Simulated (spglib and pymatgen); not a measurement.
The cell below is in an arbitrary setting: basis, origin, orientation and order of atoms are not standard.

```
LiDySn
1.0
   -1.98800    -8.10190    -4.26566
   -1.90695     9.51230    -6.88810
    6.42137    -2.75042     2.23130
Dy Li Sn
8 8 8
Direct
  0.71254   0.01248   0.81755
  0.22598   0.49904   0.31186
  0.68566   0.49904   0.31186
  0.22598   0.03936   0.85218
  0.73942   0.52592   0.83874
  0.19910   0.98560   0.29842
  0.19910   0.52592   0.83874
  0.71254   0.01248   0.31755
  0.54644   0.17858   0.69764
  0.54644   0.68027   0.19933
  0.04587   0.67914   0.32569
  0.38033   0.84637   0.86543
  0.04475   0.17858   0.69764
  0.87865   0.84637   0.86543
  0.37921   0.34581   0.49236
  0.87865   0.34469   0.36375
  0.87988   0.84514   0.42288
  0.04587   0.67914   0.72211
  0.54521   0.17981   0.25755
  0.87988   0.34715   0.92489
  0.37787   0.84514   0.42288
  0.54521   0.67781   0.75555
  0.37921   0.34581   0.88878
  0.04721   0.17981   0.25755
```

Task: Determine the space group and list the independent atoms.

Result: Hexagonal, point group 6mm, Pearson symbol hP24; the primitive cell holds 24 atoms. Sites, in one of the equivalent choices of origin:

Space group P6₃mc (No. 186); a = 9.3696 Å, b = 9.3696 Å, c = 7.3333 Å, α = 90.00°, β = 90.00°, γ = 120.00°

```
atom  site  symmetry       x       y       z
----  ----  --------  ------  ------  ------
Li      6c       .m.  0.1661  0.3322  0.2888
Li      2b       3m.  0.6667  0.3333  0.1613
Dy      6c       .m.  0.5134  0.0269  0.4950
Dy      2a       3m.  0.0000  0.0000  0.0028
Sn      6c       .m.  0.3347  0.1673  0.2301
Sn      2b       3m.  0.3333  0.6667  0.2649
```

The structure is the DFT-relaxed one (GGA, GGA+U or r2SCAN) of Materials Project entry mp-1192210. Analysis: spglib and pymatgen, 0.01 Å.
